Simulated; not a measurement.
Method: frozen-core CCSD(T)/def2-TZVPP // r2SCAN-D4/def2-TZVP.

Input for the program:
```yaml
crystal:
  periodic: [false, false, false]
  atoms:
    - { symbol: N, position_ang: [1.833602, -0.549855, 0.18231] }
    - { symbol: In, position_ang: [0.03524, 0.340156, -0.015516] }
    - { symbol: N, position_ang: [-1.909867, -0.186023, 0.055482] }
    - { symbol: F, position_ang: [0.234369, 2.262088, -0.380156] }
    - { symbol: H, position_ang: [2.561145, -0.026676, -0.292679] }
    - { symbol: H, position_ang: [1.874661, -1.5101, -0.138292] }
    - { symbol: H, position_ang: [-2.128115, -0.93624, 0.700526] }
    - { symbol: H, position_ang: [-2.501035, 0.606654, 0.280946] }
basis:
  gaussian: { orbitals: def2-TZVPP }
correlation:
  method: ccsd_t
```

Output:

```
Functional definition: HF
1386 factors; integrals over basis functions are off by at most 1.0e-3 eV
mean field evaluation 1: about -10879.2065 eV, gradient 5.6e1 eV
mean field evaluation 2: about -10879.2529 eV, gradient 5.6e1 eV
mean field evaluation 4: about -10884.8709 eV, gradient 2.8e0 eV
mean field evaluation 8: about -10884.9140 eV, gradient 3.3e-1 eV
mean field evaluation 16: about -10879.2052 eV, gradient 5.6e1 eV
mean field -10884.91443028 eV, -400.0132272526 hartree, gradient 5.4e-6 eV, S^2 0.000000; 0 other end points of the search recorded, 0 dependent functions left out
7 core orbitals not correlated
reference -10884.91443028 eV, -400.0132272526 hartree; 17, 17 occupied and 175, 175 virtual orbitals, 1386 factors
second order -26.57903313 eV of doubles, -0.00000000 eV of singles
cycle   1  -25.96267404 eV  change    6.2e-1 eV  update   1.2e-1
cycle   2  -26.54721797 eV  change   -5.8e-1 eV  update   3.9e-2
cycle   3  -26.69811774 eV  change   -1.5e-1 eV  update   2.2e-2
cycle   4  -26.69098244 eV  change    7.1e-3 eV  update   7.0e-3
cycle   5  -26.68293803 eV  change    8.0e-3 eV  update   2.9e-3
cycle   6  -26.68394568 eV  change   -1.0e-3 eV  update   1.3e-3
cycle   7  -26.68397373 eV  change   -2.8e-5 eV  update   4.8e-4
cycle   8  -26.68368949 eV  change    2.8e-4 eV  update   2.3e-4
cycle   9  -26.68377674 eV  change   -8.7e-5 eV  update   9.5e-5
cycle  10  -26.68387252 eV  change   -9.6e-5 eV  update   3.7e-5
cycle  11  -26.68381702 eV  change    5.5e-5 eV  update   1.6e-5
cycle  12  -26.68382976 eV  change   -1.3e-5 eV  update   7.3e-6
perturbative correction -0.93196206 eV, -0.0342489741 hartree
Total energy: -10912.53022209 eV, -401.0280888833 hartree
```

Cost: about 2.8 core-minutes (a rough figure).
